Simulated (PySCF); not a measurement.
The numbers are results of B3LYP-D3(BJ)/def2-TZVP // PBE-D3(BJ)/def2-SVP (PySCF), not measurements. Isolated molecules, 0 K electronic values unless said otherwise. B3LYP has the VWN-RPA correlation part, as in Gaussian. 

Reference species: [Mo(Cl)6] (neutral, multiplicity 1).

```
Item                                                            Result
------------------------------------------------------------  --------
mean distance from the central atom to its bonded neighbours   2.315 Å
HOMO                                                          -8.91 eV
```

Changed species: [Mo(Cl)(CH3)5] (5 of 6 Cl replaced by CH3; the reference has 0 of 6 Cl replaced by CH3).

Problem. What does the change do to the mean distance from the central atom to its bonded neighbours and HOMO?

Solution. the mean distance from the central atom to its bonded neighbours falls by 0.129 Å, to 2.186 Å; the HOMO rises by 1.56 eV, to -7.35 eV.
